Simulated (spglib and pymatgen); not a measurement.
# HfIr3: a form to analyse

```
CELL_PARAMETERS angstrom
      3.94306     0.00000     0.00000
      0.00000     3.94306     0.00000
      0.00000     0.00000     3.94306
ATOMIC_POSITIONS crystal
  Hf 0.00000 0.00000 0.00000
  Ir 0.00000 0.50000 0.50000
  Ir 0.50000 0.00000 0.50000
  Ir 0.50000 0.50000 0.00000
```

Problem. Convert this structure to an XYZ file.

Solution. 
```xyz
4
Lattice="3.9431 0.0000 0.0000 0.0000 3.9431 0.0000 0.0000 0.0000 3.9431" Properties=species:S:1:pos:R:3 pbc="T T T"
Hf     0.0000     0.0000     0.0000
Ir     0.0000     1.9715     1.9715
Ir     1.9715     0.0000     1.9715
Ir     1.9715     1.9715     0.0000
```

Structure: Materials Project mp-2126, relaxed with DFT. (spglib and pymatgen; tolerance 0.01 Å.)
